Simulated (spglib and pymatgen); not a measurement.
## GaSb in P6₃mc

Space group P6₃mc (No. 186); a = b = 4.3205 Å, c = 7.1330 Å, α = β = 90.00°, γ = 120.00°

```tsv
atom	site	symmetry	x	y	z
Ga	2b	3m.	0.3333	0.6667	0.0007
Sb	2b	3m.	0.3333	0.6667	0.3742
```

Question: What layers does a cut along (001) meet, and what is the surface unit cell?

Answer: Surface mesh 4.321 Å × 4.321 Å, angle 120.0°, area 16.17 Å². The stacking repeats (up to a lateral shift) every 7.133 Å. Layers (atoms within 0.1 Å grouped), per mesh:

| layer | height (Å) | atoms | gap to next (Å) |
|---|---|---|---|
| 1 | 0.00 | Sb | 0.90 |
| 2 | 0.90 | Ga | 2.66 |
| 3 | 3.57 | Sb | 0.90 |
| 4 | 4.47 | Ga | 2.66 |

Coordinates from mp-1018059 of the Materials Project (computed, not measured). By spglib and pymatgen, symprec 0.01 Å.
